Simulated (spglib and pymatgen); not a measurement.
```
CELL_PARAMETERS angstrom
      6.62504     0.00000     0.00000
     -3.31252     5.73745     0.00000
      0.00000     0.00000     3.33176
ATOMIC_POSITIONS crystal
  Ti 0.40479 0.00000 0.50000
  Ti 0.59521 0.59521 0.50000
  Ti 0.00000 0.40479 0.50000
  Cr 0.74262 0.00000 0.00000
  Cr 0.25738 0.25738 0.00000
  Cr 0.00000 0.74262 0.00000
  As 0.33333 0.66667 0.00000
  As 0.66667 0.33333 0.00000
  As 0.00000 0.00000 0.50000
```

Q: Compute the reciprocal basis b1, b2, b3 (a_i·b_j = 2π δ_ij).

A: rows in 1/Å:
```
0.9484  0.5476  0.0000
0.0000  1.0951  0.0000
0.0000  0.0000  1.8858
```

Zone volume 1.959 Å⁻³.

Q: How many irreducible k-points remain of a Γ-centred 8×8×13 mesh, with time reversal?

A: 70 of 832.

Coordinates from mp-1079641 of the Materials Project (computed, not measured). By spglib and pymatgen, symprec 0.01 Å.
